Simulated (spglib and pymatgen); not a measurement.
# LuB$_{2}$Rh$_{3}$: a form to analyse

```
CELL_PARAMETERS angstrom
      5.40381     0.00000     0.00000
     -2.70191     4.67984     0.00000
      0.00000     0.00000     3.11880
ATOMIC_POSITIONS crystal
  Lu 0.00000 0.00000 0.50000
  B  0.33333 0.66667 0.50000
  B  0.66667 0.33333 0.50000
  Rh 0.50000 0.50000 0.00000
  Rh 0.00000 0.50000 0.00000
  Rh 0.50000 0.00000 0.00000
```

Give it as an XYZ file.


```xyz
6
Lattice="5.4038 0.0000 0.0000 -2.7019 4.6798 0.0000 0.0000 0.0000 3.1188" Properties=species:S:1:pos:R:3 pbc="T T T"
Lu     0.0000     0.0000     1.5594
B      0.0000     3.1199     1.5594
B      2.7019     1.5599     1.5594
Rh     1.3510     2.3399     0.0000
Rh    -1.3510     2.3399     0.0000
Rh     2.7019     0.0000     0.0000
```

Coordinates from mp-1025024 of the Materials Project (computed, not measured). Analysis: spglib and pymatgen, 0.01 Å.
